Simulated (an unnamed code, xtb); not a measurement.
Dissociation curve of B₂, triplet.

Levels of theory: NEVPT4(SD) = FIC NEVPT4(SD) on CASSCF(6,8)/cc-pVTZ, frozen core run with the unnamed code; UKS-PBE = unrestricted PBE/cc-pVTZ (unnamed code); GFN1-xTB (xtb).

Total energies in hartree (comparable only within one method and basis):

```
R / Å  NEVPT4(SD)    UKS-PBE  GFN1-xTB
-----  ----------  ---------  --------
1.21    -49.17153  -49.22974  -2.54272
1.31    -49.23955  -49.29456  -2.59321
1.38    -49.26805  -49.32117  -2.60710
1.44    -49.28347  -49.33518  -2.60985
1.52    -49.29453  -49.34462  -2.60478
1.58    -49.29757  -49.34664  -2.59667
1.61    -49.29781  -49.34644  -2.59169
1.64    -49.29736  -49.34557  -2.58625
1.70    -49.29476  -49.34230  -2.57443
1.77    -49.28962  -49.33661  -2.55972
```

The scan ran from 1.21 to 6.53 Å; beyond the distances shown full CI changes its symmetry label. The unrestricted determinant behind UKS-PBE is spin-contaminated at 1.21 to 1.77 Å (<S²> up to 2.8, against 2.00 for a pure triplet).
